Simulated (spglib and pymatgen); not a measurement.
**Ce₃Si₂Rh₃: one structure**

Space group Pnma (No. 62); a = 7.7269 Å, b = 14.8800 Å, c = 5.6560 Å, α = 90.00°, β = 90.00°, γ = 90.00°

```
atom  site  symmetry       x       y       z
----  ----  --------  ------  ------  ------
Ce      4c       .m.  0.1626  0.2500  0.1182
Ce      8d         1  0.0271  0.1078  0.6437
Si      8d         1  0.3743  0.1012  0.3558
Rh      8d         1  0.1629  0.0363  0.0951
Rh      4c       .m.  0.1887  0.7500  0.0812
```

Which lines does a powder of this crystal give with neutron radiation (λ = 1.5401 Å)?

Simulated powder pattern, neutron, λ = 1.5401 Å (kinematic, ideal powder, no thermal factors, coherent scattering alone; the 30 strongest lines at most, above 1 %, up to 2θ = 90°):

```tsv
2θ (°)	I/Imax (%)	hkl
19.43	22	(101)
30.98	35	(141)
33.36	29	(231)
33.40	58	(240)
33.71	34	(102)
34.26	42	(112)
36.18	33	(060)
37.08	78	(241)
38.36	100	(301)
38.40	77	(132)
41.74	75	(142)
47.11	41	(171)
48.85	20	(270)
49.83	21	(401)
50.23	19	(411)
53.35	22	(431)
53.75	24	(361)
57.38	20	(352)
59.92	41	(243)
60.82	22	(303)
65.18	18	(470)
65.76	20	(372)
65.99	29	(004)
67.63	25	(541)
69.60	23	(403)
69.64	32	(2 10 1)
72.77	37	(1 10 2)
74.37	54	(542)
79.41	20	(1 11 2)
87.06	29	(2 10 3)
```

Structure: Materials Project mp-623044, relaxed with DFT. Analysis: spglib and pymatgen, 0.01 Å.
